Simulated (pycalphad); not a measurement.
# Effect of Al content in Ce-Al

Computed with pycalphad from the COST 507 light-alloy database (1999), at 1 atm. The database dates from 1999; later assessments differ in places, in temperatures and in the compounds included. Phase fractions are per mole of atoms.

```tsv
alloy	liquidus (K)	first solid	solidus (K)	phases at 590 K
Ce-1.444Al (wt.%)	970	fcc	857	fcc 0.72, AL_CEND3H 0.28
Ce-7.064Al (wt.%)	947	AL_CEND3H	941	AL_CEND3H 0.87, AL_CEND 0.13
Ce-20.07Al (wt.%)	1683	AL2_CEND	1115	AL_CEND 0.60, AL2_CEND 0.40
Ce-51.99Al (wt.%)	1474	AL11_CEND3H	897	AL11_CEND3L 0.70, fcc 0.30
```

Database names, with the compositions (at.%) that they take in these runs: AL_CEND3H: Ce 75 Al 25; AL_CEND: Ce 50 Al 50; AL2_CEND: Al 67 Ce 33; AL11_CEND3H: Al 79 Ce 21; AL11_CEND3L: Al 79 Ce 21.
